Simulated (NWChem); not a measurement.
Molecule: C2H4OS; SMILES CSC=O

```xyz
8

C      1.1142     1.1376     0.1038
S     -0.6132     0.6411     0.3767
C     -0.5190    -1.0719    -0.1129
O      0.4669    -1.6591    -0.5062
H      1.6512     0.2405    -0.2678
H      1.1551     1.9479    -0.6477
H      1.5577     1.4831     1.0561
H     -1.5303    -1.5504    -0.0044
```
Atoms are numbered in this order, from 1.

All runs: NWChem. Geometry: optimised at PBE-D3(BJ)/def2-SVP. Level: M05-2X/def2-SVP with SMD (1 M gas to 1 M solution), gas-phase geometry.

```tsv
solvent	dielectric constant	solvation free energy (kcal/mol)	cavity-dispersion-structure term (kcal/mol)	dipole in solution (D)
water	78.4	-1.6	4.2	2.10
benzene	2.27	-2.9	-0.9	1.62
1-propanol	20.5	-3.3	2.0	2.00
cyclohexane	2.02	…	…	1.61
```

### Question
Some entries are withheld; supply them.

### Answer

- cyclohexane, solvation free energy (kcal/mol): -2.3
- cyclohexane, cavity-dispersion-structure term (kcal/mol): -0.4
